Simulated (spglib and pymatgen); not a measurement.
Simulated powder pattern, Cu Kα1, λ = 1.54056 Å (kinematic, ideal powder, no thermal factors, no anomalous dispersion; the 14 strongest lines at most, above 1 %, up to 2θ = 90°):

| 2θ (°) | I/Imax (%) |
|---|---|
| 19.70 | 14 |
| 28.89 | 100 |
| 29.15 | 38 |
| 29.51 | 16 |
| 30.25 | 12 |
| 31.38 | 19 |
| 43.62 | 23 |
| 44.15 | 20 |
| 48.24 | 20 |
| 54.34 | 13 |
| 56.63 | 16 |
| 57.79 | 7.7 |
| 58.69 | 12 |
| 77.90 | 8.5 |

Which structure gives this pattern?
(A) La3FeO6, Cmc2₁ (No. 36), a = 9.3855 Å, b = 11.8085 Å, c = 5.6967 Å, α = β = γ = 90.00°
(B) FePO4, P3₁21 (No. 152), a = b = 5.0492 Å, c = 11.2724 Å, α = β = 90.00°, γ = 120.00°
(C) La2Be2O5, C2/c (No. 15), a = 7.5948 Å, b = 7.3827 Å, c = 7.4579 Å, α = γ = 90.00°, β = 91.07°
(D) LaPO4, P6₂22 (No. 180), a = b = 7.2181 Å, c = 6.4553 Å, α = β = 90.00°, γ = 120.00°

A, La3FeO6, Cmc2₁ (No. 36), a = 9.3855 Å, b = 11.8085 Å, c = 5.6967 Å, α = β = γ = 90.00°

Other candidates: FePO4, DFT-relaxed, Materials Project mp-19109; LaPO4, DFT-relaxed, Materials Project mp-8133; La2Be2O5, DFT-relaxed, Materials Project mp-28072.

Structure: Materials Project mp-1180667, relaxed with DFT. (spglib and pymatgen; tolerance 0.01 Å.)
